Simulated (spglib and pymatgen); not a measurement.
Ca₄MgAl₃ in Pbcm

Space group Pbcm (No. 57); a = 6.175 Å, b = 24.253 Å, c = 5.856 Å, α = β = γ = 90.00°

| atom | site | symmetry | x | y | z |
|---|---|---|---|---|---|
| Ca | 4d | ..m | 0.6861 | 0.2102 | 0.2500 |
| Ca | 4d | ..m | 0.2435 | 0.1237 | 0.2500 |
| Ca | 4d | ..m | 0.0802 | 0.8574 | 0.2500 |
| Ca | 4d | ..m | 0.4966 | 0.4538 | 0.2500 |
| Mg | 4a | -1 | 0.0000 | 0.0000 | 0.0000 |
| Al | 4c | 2.. | 0.1691 | 0.2500 | 0.0000 |
| Al | 4d | ..m | 0.7458 | 0.0755 | 0.2500 |
| Al | 4d | ..m | 0.4122 | 0.3225 | 0.2500 |

Q: How many optical modes are there at Γ, of which symmetry, and which show in IR and Raman spectra?

A: Point group mmm, 32 atoms in the primitive cell, 96 modes. Γ = 13Ag + 14B1g + 8B2g + 7B3g + 10Au + 11B1u + 17B2u + 16B3u. Acoustic: B1u + B2u + B3u. IR active: 10B1u + 16B2u + 15B3u. Raman active: 13Ag + 14B1g + 8B2g + 7B3g. Silent: 10Au. (Labels as in phonopy's character tables, standard setting.)

Coordinates from mp-640340 of the Materials Project (computed, not measured). Worked out with spglib and pymatgen to 0.01 Å.
